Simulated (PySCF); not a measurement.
Gas-phase reaction: 2 CS + 2 H = H2S2 + 2 C

Energies from PySCF, thermal terms from the rigid-rotor harmonic-oscillator model, ideal gas at 1 bar. † marks an energy on the PBE0/def2-TZVP geometry and frequencies; other levels use their own. Open shells (unrestricted): H (multiplicity 2), C (multiplicity 3); the rest are closed-shell singlets. Spin-orbit splitting is ignored; it lowers the true energy and changes the entropy of C.

```csv
level,"ΔH°(298 K), kJ"
M06-2X/def2-TZVP†,[?]
PBE/def2-SVP,[?]
PBE0/def2-SVP†,454
LDA/def2-TZVP†,526
ωB97X-V/def2-TZVP†,411
```

Question: Some entries are withheld; supply them.

Answer: 
- M06-2X/def2-TZVP†, ΔH°(298 K), kJ: 433
- PBE/def2-SVP, ΔH°(298 K), kJ: 528
